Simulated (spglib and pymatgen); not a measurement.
Simulated powder pattern, Cu Kα1, λ = 1.54056 Å (kinematic, ideal powder, no thermal factors, no anomalous dispersion; the 14 strongest lines at most, above 1 %, up to 2θ = 90°):

```tsv
2θ (°)	I/Imax (%)
25.57	6.5
26.64	21
32.14	17
35.74	100
36.90	28
37.21	17
45.13	11
51.72	9.9
52.55	34
58.31	6.3
61.96	6.7
64.22	15
70.13	6.4
75.73	6.3
```

Problem. To which candidate does the pattern belong?
(A) Ba2(Ni3B2)3, R-3c, hexagonal axes (No. 167), a = b = 10.0397 Å, c = 14.4878 Å, α = β = 90.00°, γ = 120.00°
(B) Er3Ni19B10, C2/m (No. 12), a = 13.1053 Å, b = 8.6687 Å, c = 5.7522 Å, α = γ = 90.00°, β = 91.31°
(C) Dy3Ni19B10, C2/m (No. 12), a = 13.1046 Å, b = 8.6970 Å, c = 5.7557 Å, α = γ = 90.00°, β = 91.32°
(D) Ba2B2O5, P2₁/c (No. 14), a = 8.4981 Å, b = 5.5395 Å, c = 12.2802 Å, α = γ = 90.00°, β = 92.21°

Solution. A, Ba2(Ni3B2)3, R-3c, hexagonal axes (No. 167), a = b = 10.0397 Å, c = 14.4878 Å, α = β = 90.00°, γ = 120.00°

Other candidates: Er3Ni19B10, DFT-relaxed, Materials Project mp-1201895; Dy3Ni19B10, DFT-relaxed, Materials Project mp-1197227; Ba2B2O5, DFT-relaxed, Materials Project mp-771158.

Structure: Materials Project mp-29219, relaxed with DFT. By spglib and pymatgen, symprec 0.01 Å.
